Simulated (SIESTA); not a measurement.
SIESTA 5.4.2, DFT, PBE, numerical atomic orbitals DZP, PseudoDojo PBE standard norm-conserving (rewritten from UPF to PSML): MoS2, supercell, atoms displaced (from the phase in space group 160, mp-1434), 3 atoms, spin-polarised from a ferromagnetic start (2 μB on Mo), ending non-magnetic. Basis and mesh were picked for this test and aren't claimed converged.

```json
{
  "cell": "6.74, 6.74, 6.74 Å; 27.3, 27.3, 27.3°",
  "distance_to_the_nearest_atom": "2.30 to 2.41 Å",
  "task": "scf",
  "k mesh": "6×6×6",
  "PAO.BasisSize": "DZP",
  "PAO.EnergyShift": "0.01 Ry",
  "MeshCutoff": "300 Ry",
  "ElectronicTemperature": "300 K",
  "MaxSCFIterations": "200",
  "SCF.DM.Tolerance": "0.0001",
  "spin": "polarized",
  "Diag.ParallelOverK": "true",
  "SolutionMethod": "diagon (default)",
  "Diag.Algorithm": "Divide-and-Conquer (default)",
  "SCF.H.Tolerance": "0.001 eV (default)",
  "k-points (for each spin)": "132",
  "basis_orbitals": "45",
  "electrons": "26",
  "real_space_mesh": "72×72×72"
}
```

Settings of this run: SCF.Mixer.Method = Pulay, SCF.Mixer.Weight = 0.25, SCF.Mixer.History = 2, SCF.Mixer.Variant = stable, SCF.Mix = Hamiltonian, SCF.Mix.Spin = all, SCF.Mix.First = true; 2 ranks.

```tsv
iteration	FreeEng (eV)	dDmax	dHmax (eV)
1	-2498.213247	0.540525	22.309755
2	-2509.475709	0.289636	7.015252
3	-2512.006200	0.090504	2.354871
4	-2512.137419	0.021762	0.815280
5	-2512.169703	0.020968	0.681503
6	-2512.179565	0.009279	0.177518
7	-2512.183538	0.006425	0.300453
8	-2512.185152	0.002595	0.165253
9	-2512.187025	0.003708	0.147605
10	-2512.188526	0.003880	0.071843
11	-2512.188821	0.001113	0.066153
12	-2512.189065	0.000816	0.038907
13	-2512.189375	0.000962	0.033024
14	-2512.189689	0.001799	0.020812
15	-2512.189690	0.000243	0.013968
16	-2512.189717	0.000257	0.008208
17	-2512.189742	0.000263	0.007148
18	-2512.189769	0.000463	0.004642
19	-2512.189771	0.000088	0.003380
20	-2512.189772	0.000050	0.001947
21	-2512.189773	0.000045	0.001670
22	-2512.189775	0.000110	0.001267
23	-2512.189775	0.000042	0.000923
```

It converged after 23 SCF iterations.

The cycle is slow. Which setting should be changed?

Several could match; the one computed here: SCF.Mixer.History = 6 (12 SCF iterations), all else kept. The other changes of this size gave: SCF.Mixer.History = 20 (14). The first change moves the result by: energy under 0.001 meV/atom, forces (largest component) 0.18 meV/Å, pressure under 0.001 GPa, site moments under 0.001 μB. Counts are of single runs.
